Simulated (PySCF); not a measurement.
Gas-phase reaction: 4 BF2OH → 2 BHF2 + 2 BOF + 2 F + H2O2

Energies from PySCF (xtb for GFN2), thermal terms from the rigid-rotor harmonic-oscillator model, ideal gas at 1 bar. S°(298 K) at PBE0/def2-TZVP differs from the NASA 1993 table for H2O2 (-8 J/mol/K); whether the harmonic model or the table's entry is off was not settled. † marks an energy on the PBE0/def2-TZVP geometry and frequencies; other levels use their own. 6-31G* has spherical d functions here. Open shells (unrestricted): F (multiplicity 2, electronic degeneracy 6); the rest are closed-shell singlets. GFN2 has no spin-polarisation term. Spin-orbit splitting is ignored; it lowers the true energy and changes the entropy of F. B3LYP is the form with VWN-RPA correlation. No R ln 2 is added for the mirror-image form of H2O2. BF2OH: computed as isolated molecules; such fragments, hydroxides, amides, oligomers or adducts are transient or little studied in the gas. The harmonic model lacks anharmonicity and excited electronic states, which grow with temperature; levels with a mode under 35 cm⁻¹ are left out. Internal rotation in BF2OH, H2O2 is treated as a harmonic vibration of one conformer, which makes the entropy rough. Warning, point group unlike the PBE0 one: H2O2 (GFN2-xTB).

ΔH° and ΔS° at 298 K: B3LYP/6-31G* 1705 kJ, 398 J/K; BLYP/def2-TZVP† 1661 kJ, 396 J/K; GFN2-xTB 1355 kJ, 396 J/K; M06-2X/def2-TZVP† 1803 kJ, 396 J/K.

Q: With the heat capacities included, give log10 K (1 bar) at 800, 1400, 1600, 1800, 2000 K from B3LYP/6-31G*, BLYP/def2-TZVP†, GFN2-xTB, M06-2X/def2-TZVP†.

A: 
| T (K) | B3LYP/6-31G* | BLYP/def2-TZVP† | GFN2-xTB | M06-2X/def2-TZVP† |
|---|---|---|---|---|
| 800 | -90.4 | -87.6 | -67.7 | -96.9 |
| 1400 | -42.7 | -41.2 | -29.9 | -46.5 |
| 1600 | -34.8 | -33.5 | -23.7 | -38.2 |
| 1800 | -28.7 | -27.5 | -18.8 | -31.6 |
| 2000 | -23.7 | -22.7 | -14.9 | -26.5 |
